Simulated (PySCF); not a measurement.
Gas-phase reaction: CH₂Cl₂ + CHCl ⇌ CH₃CCl₃

Energies from PySCF, thermal terms from the rigid-rotor harmonic-oscillator model, ideal gas at 1 bar. † marks an energy on the PBE0/def2-TZVP geometry and frequencies; other levels use their own. 6-31G* has spherical d functions here. All species are closed-shell singlets. B3LYP is the form with VWN-RPA correlation. The harmonic model lacks anharmonicity and excited electronic states, which grow with temperature; levels with a mode under 35 cm⁻¹ are left out. Internal rotation in CH₃CCl₃ is treated as a harmonic vibration of one conformer, which makes the entropy rough.

ΔH° and ΔS° at 298 K: B3LYP/6-31G* -361 kJ, -186 J/K; BLYP/def2-TZVP† -322 kJ, -185 J/K; HF/6-31G* -320 kJ, -189 J/K; HF/def2-TZVP† -304 kJ, -185 J/K.

**Question.** With the heat capacities included, give log10 K (1 bar) at 500, 600, 1200, 1800, 2500 K from B3LYP/6-31G*, BLYP/def2-TZVP†, HF/6-31G*, HF/def2-TZVP†.

**Answer.** 
| T (K) | B3LYP/6-31G* | BLYP/def2-TZVP† | HF/6-31G* | HF/def2-TZVP† |
|---|---|---|---|---|
| 500 | 28.1 | 24.0 | 23.6 | 22.1 |
| 600 | 21.8 | 18.4 | 18.0 | 16.9 |
| 1200 | 6.3 | 4.6 | 4.3 | 3.9 |
| 1800 | 1.3 | 0.2 | -0.2 | -0.4 |
| 2500 | -1.5 | -2.3 | -2.6 | -2.6 |
